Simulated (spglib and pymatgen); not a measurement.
Simulated powder pattern, Cu Kα, λ = 1.54184 Å (kinematic, ideal powder, no thermal factors, no anomalous dispersion; the 14 strongest lines at most, above 1 %, up to 2θ = 90°):

```tsv
2θ (°)	I/Imax (%)
24.98	30
25.98	66
26.19	100
26.25	47
27.37	54
27.62	52
28.12	33
30.85	75
31.60	83
31.68	56
33.54	47
34.46	32
38.98	30
39.26	32
```

Question: Which structure gives this pattern?
(A) Rb2TeI6, P4/mnc (No. 128), a = b = 8.1085 Å, c = 12.2723 Å, α = β = γ = 90.00°
(B) Tl4CdI6, P4/mnc (No. 128), a = b = 9.4047 Å, c = 9.9646 Å, α = β = γ = 90.00°
(C) Tl2TeBr6, P4/mnc (No. 128), a = b = 7.3810 Å, c = 11.1199 Å, α = β = γ = 90.00°
(D) Tl2TeI6, P2₁/c (No. 14), a = 7.9163 Å, b = 8.5151 Å, c = 13.7559 Å, α = γ = 90.00°, β = 124.59°

Answer: D, Tl2TeI6, P2₁/c (No. 14), a = 7.9163 Å, b = 8.5151 Å, c = 13.7559 Å, α = γ = 90.00°, β = 124.59°

Other candidates: Tl2TeBr6, DFT-relaxed, Materials Project mp-31076; Rb2TeI6, DFT-relaxed, Materials Project mp-28070; Tl4CdI6, DFT-relaxed, Materials Project mp-570339.

Coordinates from mp-31077 of the Materials Project (computed, not measured). Analysis: spglib and pymatgen, 0.01 Å.
